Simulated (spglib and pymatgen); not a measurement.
# Sb7Pd20: one structure

A powder of Sb₇Pd₂₀ is trigonal.

Simulated powder pattern, Cu Kα1, λ = 1.54056 Å (kinematic, ideal powder, no thermal factors, no anomalous dispersion; the 18 strongest lines at most, above 1 %, up to 2θ = 90°):

| 2θ (°) | I/Imax (%) |
|---|---|
| 35.46 | 8.2 |
| 35.75 | 5.8 |
| 35.96 | 5.6 |
| 36.80 | 16 |
| 38.69 | 12 |
| 38.95 | 6.3 |
| 39.15 | 6.3 |
| 39.93 | 86 |
| 40.31 | 100 |
| 41.70 | 5.6 |
| 45.66 | 16 |
| 47.48 | 7.3 |
| 58.04 | 12 |
| 64.69 | 7.1 |
| 65.96 | 6.1 |
| 72.26 | 7.9 |
| 73.03 | 11 |
| 73.28 | 9.1 |

### Question
Index the lines and give the lattice centring and cell parameters.

### Answer
Centring R, a = 11.8290 Å, b = 11.8290 Å, c = 11.1023 Å, α = 90.00°, β = 90.00°, γ = 120.00°. Lines: 35.46° (3 1 -4 2)+(4 -1 -3 2), 35.75° (3 0 -3 3)+(0 3 -3 3), 35.96° (4 0 -4 1), 36.80° (0 2 -2 4), 38.69° (0 4 -4 2), 38.95° (4 -2 -2 3)+(2 2 -4 3), 39.15° (5 -2 -3 1)+(3 2 -5 1), 39.93° (3 -1 -2 4)+(2 1 -3 4), 40.31° (4 1 -5 0)+(1 4 -5 0), 41.70° (2 3 -5 2)+(5 -3 -2 2), 45.66° (1 3 -4 4)+(4 -3 -1 4), 47.48° (5 -4 -1 3)+(4 1 -5 3), 58.04° (2 4 -6 4)+(6 -4 -2 4), 64.69° (7 -3 -4 4)+(4 3 -7 4), 65.96° (8 -3 -5 2)+(0 7 -7 2), 72.26° (3 -2 -1 8)+(1 2 -3 8), 73.03° (7 0 -7 4)+(8 -5 -3 4), 73.28° (3 6 -9 0)+(6 3 -9 0). The structure behind the pattern has space group R-3, hexagonal axes (No. 148); the lines alone need not fix it.

Coordinates from mp-30066 of the Materials Project (computed, not measured). (spglib and pymatgen; tolerance 0.01 Å.)
